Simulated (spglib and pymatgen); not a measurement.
Simulated powder pattern, Cu Kα, λ = 1.54184 Å (kinematic, ideal powder, no thermal factors, no anomalous dispersion; the 14 strongest lines at most, above 1 %, up to 2θ = 90°):

```tsv
2θ (°)	I/Imax (%)
26.65	12
27.66	11
31.35	28
34.24	59
35.06	100
42.98	70
47.39	31
50.37	26
56.06	29
62.41	23
63.84	13
68.32	21
73.63	24
81.94	13
```

**Question.** Which structure gives this pattern?
A. Tb(GeIr)2, P4/nmm, origin choice 1 (No. 129), a = b = 4.2089 Å, c = 10.0353 Å, α = β = γ = 90.00°
B. Tb(NiGe)2, I4/mmm (No. 139), a = b = 4.0463 Å, c = 9.7019 Å, α = β = γ = 90.00°
C. Tb3Ge3Ir2, Cmcm (No. 63), a = 4.3121 Å, b = 10.4839 Å, c = 14.3049 Å, α = β = γ = 90.00°
D. Tb(FeGe)2, I4/mmm (No. 139), a = b = 3.9249 Å, c = 10.8678 Å, α = β = γ = 90.00°

**Answer.** A, Tb(GeIr)2, P4/nmm, origin choice 1 (No. 129), a = b = 4.2089 Å, c = 10.0353 Å, α = β = γ = 90.00°

Other candidates: Tb(NiGe)2, DFT-relaxed, Materials Project mp-3329; Tb3Ge3Ir2, DFT-relaxed, Materials Project mp-1188472; Tb(FeGe)2, DFT-relaxed, Materials Project mp-20264.

Coordinates from mp-1080531 of the Materials Project (computed, not measured). Analysis: spglib and pymatgen, 0.01 Å.
